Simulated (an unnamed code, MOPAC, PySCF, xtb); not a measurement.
Isomers of C2H2: 1 is C#C, 2 is [C]=C; one conformer of each (the lowest of an xTB search), B3LYP-D3(BJ)/def2-TZVP minima.
Isomer 1 (charge 0, multiplicity 1):
```xyz
4

C      0.5860     0.0658    -0.1013
C     -0.5860    -0.0659     0.1013
H      1.6268     0.1827    -0.2812
H     -1.6268    -0.1827     0.2812
```
Isomer 2 (charge 0, multiplicity 1):
```xyz
4

C      1.2415    -0.0675    -0.0319
C     -0.0470     0.0026     0.0012
H     -0.6481    -0.9035     0.0135
H     -0.5464     0.9684     0.0172
```

| level | electronic energy of isomer 2 less that of isomer 1 (kcal/mol) | minus CCSD(T)/CBS(cc-pVTZ, cc-pVQZ) | cost |
|---|---|---|---|
| AM1 | 58.93 | 13.72 | - |
| PM3 | 57.97 | 12.76 | - |
| GFN1-xTB | 59.41 | 14.19 | - |
| HF/STO-3G | 41.34 | -3.88 | - |
| HF/6-31G* | 34.03 | -11.18 | - |
| HF/cc-pVDZ | 33.04 | -12.17 | - |
| HF/cc-pVTZ | 35.12 | -10.09 | - |
| SVWN5/def2-TZVPP | 48.54 | 3.33 | ×0.8 |
| PBE/def2-TZVPP | 45.11 | -0.10 | ×1 |
| PBE-D3(BJ)/def2-TZVPP | 45.01 | -0.21 | ×1 |
| PBE-D4/def2-TZVPP | 45.07 | -0.15 | ×1 |
| BLYP/def2-TZVPP | 43.54 | -1.67 | ×0.8 |
| BLYP-D3(BJ)/def2-TZVPP | 43.30 | -1.91 | ×0.8 |
| BP86/6-31G* | 42.35 | -2.87 | - |
| revPBE/def2-TZVPP | 43.82 | -1.39 | ×0.9 |
| revPBE-D3(BJ)/def2-TZVPP | 43.48 | -1.74 | ×0.9 |
| r2SCAN/def2-TZVPP | 44.78 | -0.43 | ×1 |
| r2SCAN-D4/def2-TZVPP | 44.77 | -0.44 | ×1 |
| B97M-V/def2-TZVPP | 40.39 | -4.83 | ×2 |
| B3LYP/3-21G | 46.00 | 0.78 | - |
| B3LYP-D4/def2-TZVPP | 43.22 | -2.00 | ×0.9 |
| PBE0-D4/def2-TZVPP | 44.25 | -0.97 | ×1 |
| BHLYP/def2-TZVPP | 41.48 | -3.73 | ×1 |
| BHLYP-D3(BJ)/def2-TZVPP | 41.35 | -3.87 | ×1 |
| BHLYP-D4/def2-TZVPP | 41.44 | -3.78 | ×1 |
| M06-2X/6-31G* | 43.80 | -1.41 | - |
| M06-2X/def2-TZVPP | 45.39 | 0.17 | - |
| CAM-B3LYP-D3(BJ)/def2-TZVPP | 43.52 | -1.70 | ×1 |
| CAM-B3LYP-D4/def2-TZVPP | 43.54 | -1.67 | ×1 |
| wB97M-V/def2-TZVPP | 41.77 | -3.44 | ×2 |
| B2PLYP/def2-TZVPP | 45.97 | 0.75 | ×1 |
| B2PLYP-D3(BJ)/def2-TZVPP | 45.89 | 0.68 | ×1 |
| B2PLYP-D4/def2-TZVPP | 45.94 | 0.72 | ×1 |
| MP2/cc-pVDZ | 48.78 | 3.57 | - |
| MP2/CBS(cc-pVTZ, cc-pVQZ) | 52.90 | 7.69 | - |
| SCS-MP2/cc-pVQZ | 49.51 | 4.30 | - |
| CCSD/cc-pVDZ | 39.99 | -5.23 | - |
| CCSD/cc-pVQZ | 43.48 | -1.73 | - |
| CCSD(T)/cc-pVTZ | 44.30 | -0.92 | ×4 |
| CCSD(T)/CBS(cc-pVTZ, cc-pVQZ) | 45.21 | 0.00 | ×40 |

 The comparison column counts from a level with limits of its own.

The rows run from 33.04 (HF/cc-pVDZ) to 59.41 kcal/mol (GFN1-xTB). The dispersion term adds -0.11 in PBE-D3(BJ), -0.05 in PBE-D4, -0.24 in BLYP-D3(BJ). The 10 functionals in def2-TZVPP without D3 or D4 span 8.15, from B97M-V to SVWN5.

No zero-point or thermal terms.

Cores are frozen in the correlated methods. CBS(a, b) extrapolates the correlation energy as X⁻³ and adds the Hartree–Fock energy of set b. Rows in 3-21G, 6-31G*, STO-3G carry no dispersion term and start afresh at each structure (6-31G* with six Cartesian d functions). The state that AM1, PM3 reach isn't checked.

Codes used: unnamed code; MOPAC for AM1, PM3 (differences of heats of formation); PySCF for 3-21G rows, 6-31G* rows, M06-2X, STO-3G rows, the dispersion terms; xtb for the GFN methods. Values without a source in brackets are computed.

Costs are rough ratios of core time to PBE/def2-TZVPP (about 0.9 s over the structures, on one shared machine); a dash marks a level with no comparable run of its own.
